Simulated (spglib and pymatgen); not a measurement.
Simulated powder pattern, Co Kα, λ = 1.79026 Å (kinematic, ideal powder, no thermal factors, no anomalous dispersion; the 14 strongest lines at most, above 1 %, up to 2θ = 90°):

```csv
2θ (°),I/Imax (%)
28.52,45
29.04,100
30.57,71
30.73,35
34.61,31
39.65,17
42.42,38
42.91,27
46.80,20
51.81,16
52.33,27
52.58,25
52.65,19
61.18,27
```

To which candidate does the pattern belong?
A) BaHfS3, Pnma (No. 62), a = 7.0447 Å, b = 9.9760 Å, c = 7.0192 Å, α = β = γ = 90.00°
B) Ba4Zr3S10, I4/mmm (No. 139), a = b = 5.0489 Å, c = 35.9262 Å, α = β = γ = 90.00°
C) Dy3S3N, Pnma (No. 62), a = 11.9201 Å, b = 3.8112 Å, c = 12.8777 Å, α = β = γ = 90.00°
D) Ba(DyS2)2, Pnma (No. 62), a = 12.2991 Å, b = 4.0423 Å, c = 14.5344 Å, α = β = γ = 90.00°

D, Ba(DyS2)2, Pnma (No. 62), a = 12.2991 Å, b = 4.0423 Å, c = 14.5344 Å, α = β = γ = 90.00°

Other candidates: Ba4Zr3S10, DFT-relaxed, Materials Project mp-14883; BaHfS3, DFT-relaxed, Materials Project mp-1105549; Dy3S3N, DFT-relaxed, Materials Project mp-556247.

Coordinates from mp-1193410 of the Materials Project (computed, not measured). By spglib and pymatgen, symprec 0.01 Å.
